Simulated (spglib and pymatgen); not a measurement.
## SmBi₂BrO₄: one structure

A powder of SmBi2BrO4 is tetragonal.

Simulated powder pattern, Cu Kα, λ = 1.54184 Å (kinematic, ideal powder, no thermal factors, no anomalous dispersion; the 18 strongest lines at most, above 1 %, up to 2θ = 90°):

```
2θ (°)  I/Imax (%)
------  ----------
18.87          6.5
22.46          7.7
24.40          5.6
29.50          100
31.98           34
38.28          9.3
43.34          7.1
45.85           19
50.71           23
55.46           35
61.22         10.0
63.88          8.1
66.85          6.1
74.72          7.4
76.03          6.3
79.74          4.9
82.13          8.2
88.49          9.8
```

Task: Index the lines and give the lattice centring and cell parameters.

Result: Centring P, a = b = 3.958 Å, c = 9.404 Å, α = β = γ = 90.00°. Lines: 18.87° (002), 22.46° (100), 24.40° (101), 29.50° (102), 31.98° (110), 38.28° (004), 43.34° (113), 45.85° (200), 50.71° (114), 55.46° (212), 61.22° (204), 63.88° (106), 66.85° (220), 74.72° (302), 76.03° (310), 79.74° (224), 82.13° (216), 88.49° (314). The structure behind the pattern has space group P4/mmm (No. 123); the lines alone need not fix it.

Structure: Materials Project mp-550111, relaxed with DFT. (spglib and pymatgen; tolerance 0.01 Å.)
